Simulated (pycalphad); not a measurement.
An equivalent pycalphad script:

```python
from pycalphad import Database, equilibrium, calculate, variables as v
import numpy as np
db = Database('COST507.tdb')
comps = ['AL', 'MG', 'FE', 'VA']
phases = ['AL13FE4', 'AL2FE', 'AL5FE2', 'AL5FE4', 'ALMG_BETA', 'ALMG_EPS', 'ALMG_GAMMA', 'BCC_B2', 'FCC_A1', 'HCP_A3', 'LIQUID']
eq = equilibrium(db, comps, phases, {v.X('MG'): 0.0301, v.X('FE'): 0.0578, v.T: np.arange(1650, 349, -40), v.P: 101325, v.N: 1}, output=['HM', 'SM'])
```

CALPHAD calculation (pycalphad, COST 507 light-alloy database (1999)), 1 atm. No gas phase is included, though pure Mg would boil below 1650 K. The database dates from 1999; later assessments differ in places, in temperatures and in the compounds included. The system is extrapolated from its subsystems; higher-order compounds may be missing. Amounts are mole fractions of atoms. Kinetics are ignored, which matters at the lower temperatures.

Results at three of the temperatures:

```
T = 1050.00 K, P = 101325 Pa, N = 1 mol of atoms
G = -53179 J/mol, H = 23993 J/mol, S = 73.50 J/(mol K)  (SER reference)
chemical potentials (J/mol): Al -46994, Mg -79953, Fe -136833
phase             fraction      x(Al)      x(Mg)      x(Fe)
LIQUID              0.8198     0.9452     0.0367     0.0180
AL13FE4             0.1802     0.7613       none     0.2387
```

```
T = 970.00 K, P = 101325 Pa, N = 1 mol of atoms
G = -47430 J/mol, H = 20710 J/mol, S = 70.25 J/(mol K)  (SER reference)
chemical potentials (J/mol): Al -40915, Mg -72929, Fe -136973
phase             fraction      x(Al)      x(Mg)      x(Fe)
LIQUID              0.7853     0.9531     0.0383     0.0086
AL13FE4             0.2147     0.7622       none     0.2378
```

```
T = 450.00 K, P = 101325 Pa, N = 1 mol of atoms
G = -20315 J/mol, H = -2970 J/mol, S = 38.54 J/(mol K)  (SER reference)
chemical potentials (J/mol): Al -13679, Mg -21565, Fe -124392
phase             fraction      x(Al)      x(Mg)      x(Fe)
FCC_A1              0.7359     0.9688     0.0312   4.37e-09
AL13FE4             0.2458     0.7649       none     0.2351
ALMG_BETA           0.0183     0.6114     0.3886       none
```

Changes of the phase set, refined by bisection:

```json
[
 {"T (K)": "1214.0", "phases above": "liquid", "phases below": "AL13FE4 + liquid"},
 {"T (K)": "911.1", "phases above": "AL13FE4 + liquid", "phases below": "AL13FE4 + fcc + liquid"},
 {"T (K)": "874.9", "phases above": "AL13FE4 + fcc + liquid", "phases below": "AL13FE4 + fcc"},
 {"T (K)": "479.7", "phases above": "AL13FE4 + fcc", "phases below": "AL13FE4 + ALMG_BETA + fcc"}
]
```

Database names, with the compositions (at.%) that they take in these runs: AL13FE4: Al 76 Fe 24; ALMG_BETA: Al 61 Mg 39. FCC_A1 is fcc. An entry "none" or "no" means that the model of the phase leaves that element out.
